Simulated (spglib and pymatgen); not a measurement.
EuCu4Pd: hexagonal, a = 5.1551 Å, b = 5.1551 Å, c = 4.1229 Å, α = 90.00°, β = 90.00°, γ = 120.00°.

Question: Compute d for (0 -1 3) and (-1 3 -2) and their interplanar angle.

Answer: d(0 -1 3) = 1.313 Å, d(-1 3 -2) = 1.306 Å, angle between normals 145.1°; both lie in the zone [-7 -3 -1].

Question: Compute d for (-1 1 3) and (-1 0 2) and their interplanar angle.

Answer: d(-1 1 3) = 1.313 Å, d(-1 0 2) = 1.872 Å, angle between normals 21.7°; both lie in the zone [2 -1 1].

Question: Compute d for (0 1 -1) and (-1 1 3) and their interplanar angle.

Answer: d(0 1 -1) = 3.029 Å, d(-1 1 3) = 1.313 Å, angle between normals 127.0°; both lie in the zone [411].

Coordinates from mp-1225153 of the Materials Project (computed, not measured). By spglib and pymatgen, symprec 0.01 Å.
